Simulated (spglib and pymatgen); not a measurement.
Given:

```
HoZnSn
1.0
    4.43935     0.00000     0.00000
   -2.21968     3.84459     0.00000
    0.00000     0.00000    15.97950
Ho Zn Sn
4 4 4
Direct
  0.00000   0.00000   0.75000
  0.00000   0.00000   0.25000
  0.00000   0.00000   0.50000
  0.00000   0.00000   0.00000
  0.66667   0.33333   0.66271
  0.33333   0.66667   0.33729
  0.33333   0.66667   0.16271
  0.66667   0.33333   0.83729
  0.66667   0.33333   0.11384
  0.33333   0.66667   0.88616
  0.33333   0.66667   0.61384
  0.66667   0.33333   0.38616
```

**Question.** Determine the space group and list the independent atoms.

**Answer.** Hexagonal, point group 6/mmm, Pearson symbol hP12; the primitive cell holds 12 atoms. Sites, in one of the equivalent choices of origin:

Space group P6₃/mmc (No. 194); a = b = 4.439 Å, c = 15.979 Å, α = β = 90.00°, γ = 120.00°

| atom | site | symmetry | x | y | z |
|---|---|---|---|---|---|
| Ho | 2b | -6m2 | 0.0000 | 0.0000 | 0.2500 |
| Ho | 2a | -3m. | 0.0000 | 0.0000 | 0.0000 |
| Zn | 4f | 3m. | 0.3333 | 0.6667 | 0.1627 |
| Sn | 4f | 3m. | 0.6667 | 0.3333 | 0.1138 |

Coordinates from mp-1212106 of the Materials Project (computed, not measured). (spglib and pymatgen; tolerance 0.01 Å.)
